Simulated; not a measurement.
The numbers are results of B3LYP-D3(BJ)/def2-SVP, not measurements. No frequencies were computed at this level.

Input for the program:
```yaml
crystal:
  periodic: [false, false, false]
  atoms:
    - { symbol: B, position_ang: [-2.027487, 1.820392, -0.239817] }
    - { symbol: C, position_ang: [-1.292495, 0.461078, -0.128284] }
    - { symbol: C, position_ang: [-2.05841, -0.691297, -0.054862] }
    - { symbol: C, position_ang: [-1.474608, -1.945733, 0.137648] }
    - { symbol: F, position_ang: [-2.288905, -3.018973, 0.215747] }
    - { symbol: C, position_ang: [-0.124024, -2.115382, 0.243941] }
    - { symbol: C, position_ang: [0.705908, -0.978938, 0.150141] }
    - { symbol: N, position_ang: [2.035797, -1.177536, 0.241019] }
    - { symbol: C, position_ang: [2.831233, -0.150826, 0.147334] }
    - { symbol: C, position_ang: [2.378999, 1.164519, -0.050238] }
    - { symbol: C, position_ang: [1.03111, 1.389317, -0.143558] }
    - { symbol: C, position_ang: [0.128451, 0.310409, -0.036279] }
    - { symbol: H, position_ang: [-1.506543, 2.836623, 0.00324] }
    - { symbol: H, position_ang: [-3.156673, 1.822341, -0.540403] }
    - { symbol: H, position_ang: [-3.133655, -0.636884, -0.130359] }
    - { symbol: H, position_ang: [0.321459, -3.085726, 0.389675] }
    - { symbol: H, position_ang: [3.889823, -0.363569, 0.227511] }
    - { symbol: H, position_ang: [3.088148, 1.974095, -0.128822] }
    - { symbol: H, position_ang: [0.651871, 2.38609, -0.303633] }
basis:
  gaussian: { orbitals: def2-svp }
hamiltonian:
  xc: b3lyp
  dispersion: d3bj
relax:
  max_steps: 150
```

Output:

```
Functional definition: B3LYP
2363 factors; integrals over basis functions are off by at most 3.9e-4 eV
mean field evaluation 1: about -14309.7060 eV, gradient 5.9e1 eV
mean field evaluation 2: about -14308.6945 eV, gradient 6.4e1 eV
mean field evaluation 4: about -14318.8961 eV, gradient 5.2e0 eV
mean field evaluation 8: about -14319.0469 eV, gradient 7.3e-1 eV
mean field evaluation 16: about -14319.0483 eV, gradient 2.9e-4 eV
mean field -14319.04833991 eV, -526.2153206922 hartree, gradient 6.5e-5 eV, S^2 0.000000; 0 other end points of the search recorded, 0 dependent functions left out
reference -14319.04863788 eV, -526.2153316423 hartree; 41, 41 occupied and 162, 162 virtual orbitals, 2363 factors
relax step   1: F+E_penalty+E_count = -14320.13342264 eV  Δ(F+E_penalty+E_count) = +0.000e0 eV  max|allowed force component| = 9.657e-1 eV/Å  Δτ_max = 0.0000 Å  (30 SCF iters, accepted)
these checks for a lower state are left out or cut short: starts, cluster_reference, orbital_swaps, neighbouring_geometries, increment
2363 factors; integrals over basis functions are off by at most 4.2e-4 eV
mean field -14319.14416811 eV, -526.2188423135 hartree, gradient 1.3e-5 eV, S^2 0.000000; 0 other end points of the search recorded, 0 dependent functions left out
reference -14319.14446859 eV, -526.2188533558 hartree; 41, 41 occupied and 162, 162 virtual orbitals, 2363 factors
relax step   2: F+E_penalty+E_count = -14320.22567903 eV  Δ(F+E_penalty+E_count) = -9.226e-2 eV  max|allowed force component| = 3.599e-1 eV/Å  Δτ_max = 0.0881 Å  (33 SCF iters, accepted)
these checks for a lower state are left out or cut short: starts, cluster_reference, orbital_swaps, neighbouring_geometries, increment
2363 factors; integrals over basis functions are off by at most 5.3e-4 eV
mean field evaluation 32: about -14319.1449 eV, gradient 2.2e-5 eV
mean field -14319.14494935 eV, -526.2188710237 hartree, gradient 2.2e-5 eV, S^2 0.000000; 0 other end points of the search recorded, 0 dependent functions left out
reference -14319.14525156 eV, -526.2188821297 hartree; 41, 41 occupied and 162, 162 virtual orbitals, 2363 factors
relax step   3: F+E_penalty+E_count = -14320.22429740 eV  Δ(F+E_penalty+E_count) = +1.382e-3 eV  max|allowed force component| = 5.160e-1 eV/Å  Δτ_max = 0.1246 Å  (32 SCF iters, rejected (line search))
these checks for a lower state are left out or cut short: starts, cluster_reference, orbital_swaps, neighbouring_geometries, increment
2363 factors; integrals over basis functions are off by at most 4.7e-4 eV
mean field -14319.15766991 eV, -526.2193384957 hartree, gradient 1.0e-5 eV, S^2 0.000000; 0 other end points of the search recorded, 0 dependent functions left out
reference -14319.15797129 eV, -526.2193495712 hartree; 41, 41 occupied and 162, 162 virtual orbitals, 2363 factors
relax step   4: F+E_penalty+E_count = -14320.23775545 eV  Δ(F+E_penalty+E_count) = -1.208e-2 eV  max|allowed force component| = 9.467e-2 eV/Å  Δτ_max = 0.0611 Å  (33 SCF iters, accepted)
these checks for a lower state are left out or cut short: starts, cluster_reference, orbital_swaps, neighbouring_geometries, increment
2363 factors; integrals over basis functions are off by at most 4.9e-4 eV
mean field -14319.16327229 eV, -526.2195443792 hartree, gradient 1.4e-5 eV, S^2 0.000000; 0 other end points of the search recorded, 0 dependent functions left out
reference -14319.16357369 eV, -526.2195554553 hartree; 41, 41 occupied and 162, 162 virtual orbitals, 2363 factors
relax step   5: F+E_penalty+E_count = -14320.24327587 eV  Δ(F+E_penalty+E_count) = -5.520e-3 eV  max|allowed force component| = 2.732e-2 eV/Å  Δτ_max = 0.1000 Å  (32 SCF iters, accepted)
these checks for a lower state are left out or cut short: starts, cluster_reference, orbital_swaps, neighbouring_geometries, increment
2363 factors; integrals over basis functions are off by at most 4.9e-4 eV
mean field -14319.16208959 eV, -526.2195009158 hartree, gradient 1.2e-5 eV, S^2 0.000000; 0 other end points of the search recorded, 0 dependent functions left out
reference -14319.16239055 eV, -526.2195119757 hartree; 41, 41 occupied and 162, 162 virtual orbitals, 2363 factors
relax step   6: F+E_penalty+E_count = -14320.24244292 eV  Δ(F+E_penalty+E_count) = +8.329e-4 eV  max|allowed force component| = 1.791e-1 eV/Å  Δτ_max = 0.0852 Å  (32 SCF iters, rejected (line search))
these checks for a lower state are left out or cut short: starts, cluster_reference, orbital_swaps, neighbouring_geometries, increment
2363 factors; integrals over basis functions are off by at most 4.9e-4 eV
mean field -14319.16451269 eV, -526.2195899630 hartree, gradient 1.0e-5 eV, S^2 0.000000; 0 other end points of the search recorded, 0 dependent functions left out
reference -14319.16481408 eV, -526.2196010391 hartree; 41, 41 occupied and 162, 162 virtual orbitals, 2363 factors
relax step   7: F+E_penalty+E_count = -14320.24452741 eV  Δ(F+E_penalty+E_count) = -1.252e-3 eV  max|allowed force component| = 1.458e-2 eV/Å  Δτ_max = 0.0426 Å  (33 SCF iters, accepted)
these checks for a lower state are left out or cut short: starts, cluster_reference, orbital_swaps, neighbouring_geometries, increment
2363 factors; integrals over basis functions are off by at most 5.0e-4 eV
mean field evaluation 64: about -14319.1653 eV, gradient 2.4e-1 eV
mean field -14319.16545163 eV, -526.2196244686 hartree, gradient 1.1e-5 eV, S^2 0.000000; 0 other end points of the search recorded, 0 dependent functions left out
reference -14319.16575308 eV, -526.2196355466 hartree; 41, 41 occupied and 162, 162 virtual orbitals, 2363 factors
relax step   8: F+E_penalty+E_count = -14320.24542412 eV  Δ(F+E_penalty+E_count) = -8.967e-4 eV  max|allowed force component| = 3.240e-2 eV/Å  Δτ_max = 0.0716 Å  (32 SCF iters, accepted)
these checks for a lower state are left out or cut short: starts, cluster_reference, orbital_swaps, neighbouring_geometries, increment
2363 factors; integrals over basis functions are off by at most 5.0e-4 eV
mean field -14319.16328624 eV, -526.2195448920 hartree, gradient 1.1e-5 eV, S^2 0.000000; 0 other end points of the search recorded, 0 dependent functions left out
reference -14319.16358777 eV, -526.2195559730 hartree; 41, 41 occupied and 162, 162 virtual orbitals, 2363 factors
relax step   9: F+E_penalty+E_count = -14320.24357783 eV  Δ(F+E_penalty+E_count) = +1.846e-3 eV  max|allowed force component| = 1.283e-1 eV/Å  Δτ_max = 0.0102 Å  (34 SCF iters, rejected (line search))
these checks for a lower state are left out or cut short: starts, cluster_reference, orbital_swaps, neighbouring_geometries, increment
2363 factors; integrals over basis functions are off by at most 5.0e-4 eV
mean field -14319.16549346 eV, -526.2196260059 hartree, gradient 1.8e-5 eV, S^2 0.000000; 0 other end points of the search recorded, 0 dependent functions left out
reference -14319.16579489 eV, -526.2196370831 hartree; 41, 41 occupied and 162, 162 virtual orbitals, 2363 factors
relax step  10: F+E_penalty+E_count = -14320.24548181 eV  Δ(F+E_penalty+E_count) = -5.769e-5 eV  max|allowed force component| = 1.356e-2 eV/Å  Δτ_max = 0.0051 Å  (25 SCF iters, accepted)
these checks for a lower state are left out or cut short: starts, cluster_reference, orbital_swaps, neighbouring_geometries, increment
2363 factors; integrals over basis functions are off by at most 5.0e-4 eV
mean field -14319.16549787 eV, -526.2196261679 hartree, gradient 2.2e-5 eV, S^2 0.000000; 0 other end points of the search recorded, 0 dependent functions left out
reference -14319.16579929 eV, -526.2196372447 hartree; 41, 41 occupied and 162, 162 virtual orbitals, 2363 factors
relax step  11: F+E_penalty+E_count = -14320.24550049 eV  Δ(F+E_penalty+E_count) = -1.868e-5 eV  max|allowed force component| = 4.879e-4 eV/Å  Δτ_max = 0.0059 Å  (25 SCF iters, accepted)
2363 factors; integrals over basis functions are off by at most 5.0e-4 eV
mean field evaluation 96: about -14319.0774 eV, gradient 6.6e-1 eV
mean field -14319.16549787 eV, -526.2196261679 hartree, gradient 2.2e-5 eV, S^2 0.000000; 1 other end points of the search recorded, 0 dependent functions left out
reference -14319.16579929 eV, -526.2196372447 hartree; 41, 41 occupied and 162, 162 virtual orbitals, 2363 factors
Total energy: -14320.24580190 eV, -526.2593266087 hartree
Atom 0 at    -2.032025     1.806783    -0.279482 Å, force    -0.000055    -0.000029    -0.000207 eV/Å
Atom 1 at    -1.300985     0.460512    -0.107973 Å, force    -0.000037    -0.000067    -0.000151 eV/Å
Atom 2 at    -2.082084    -0.693819    -0.025391 Å, force     0.000100     0.000012     0.000220 eV/Å
Atom 3 at    -1.496046    -1.963084     0.133060 Å, force    -0.000043     0.000137     0.000211 eV/Å
Atom 4 at    -2.301070    -3.030575     0.205719 Å, force    -0.000102    -0.000088     0.000077 eV/Å
Atom 5 at    -0.134023    -2.125483     0.213543 Å, force     0.000050     0.000161    -0.000106 eV/Å
Atom 6 at     0.714347    -0.986995     0.135279 Å, force     0.000100    -0.000041    -0.000242 eV/Å
Atom 7 at     2.055917    -1.197801     0.219415 Å, force    -0.000007     0.000041    -0.000005 eV/Å
Atom 8 at     2.853895    -0.156047     0.148320 Å, force     0.000002     0.000077    -0.000316 eV/Å
Atom 9 at     2.395297     1.175713    -0.011241 Å, force     0.000049    -0.000020     0.000180 eV/Å
Atom 10 at     1.039779     1.406907    -0.097822 Å, force    -0.000055    -0.000093     0.000052 eV/Å
Atom 11 at     0.134525     0.316283    -0.026535 Å, force    -0.000036     0.000034     0.000284 eV/Å
Atom 12 at    -1.453034     2.860005    -0.358621 Å, force    -0.000105    -0.000227    -0.000488 eV/Å
Atom 13 at    -3.236704     1.807899    -0.336738 Å, force     0.000165     0.000117     0.000159 eV/Å
Atom 14 at    -3.170524    -0.631331    -0.082579 Å, force     0.000019     0.000039     0.000118 eV/Å
Atom 15 at     0.315826    -3.111038     0.336519 Å, force    -0.000011    -0.000120    -0.000204 eV/Å
Atom 16 at     3.930806    -0.353359     0.218745 Å, force     0.000049    -0.000070    -0.000029 eV/Å
Atom 17 at     3.113178     1.996820    -0.063477 Å, force    -0.000179     0.000009     0.000386 eV/Å
Atom 18 at     0.652924     2.418610    -0.220739 Å, force     0.000096     0.000129     0.000060 eV/Å
Dipole moment:     0.156546     0.314721    -0.025590 e Å
```

Cost: about 6 core-minutes (a rough figure).
